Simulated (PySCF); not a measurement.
Gas-phase reaction: GeCl4 + 3 GeH2F2 ⇌ 2 GeH2Cl2 + 2 GeHF3

Computed with PySCF (xtb for GFN2) and rigid-rotor harmonic-oscillator thermochemistry at 1 bar. † marks an energy on the PBE0/def2-TZVP geometry and frequencies; other levels use their own. MP2 freezes the core. 6-31G* has spherical d functions here. All species are closed-shell singlets. B3LYP is the form with VWN-RPA correlation. Ge: all electrons, no relativistic terms. GeH2F2, GeHF3: computed as isolated molecules; such fragments, hydroxides, amides, oligomers or adducts are transient or little studied in the gas. MP2 isn't extrapolated to the basis-set limit.

| level | ΔH°(298 K), kJ |
|---|---|
| B3LYP/6-31G* | -39 |
| GFN2-xTB | 34 |
| HF/def2-TZVP† | ___ |
| MP2/def2-SVP† | ___ |
| MP2/def2-TZVPP† | -25 |
| PBE/def2-TZVP† | -24 |
| PBE0/def2-TZVP | ___ |
| r2SCAN/def2-TZVP† | -27 |
| ωB97X-V/def2-TZVP† | ___ |

Q: Fill in the missing entries.

A: 
- HF/def2-TZVP†, ΔH°(298 K), kJ: -37
- MP2/def2-SVP†, ΔH°(298 K), kJ: -20
- PBE0/def2-TZVP, ΔH°(298 K), kJ: -28
- ωB97X-V/def2-TZVP†, ΔH°(298 K), kJ: -24
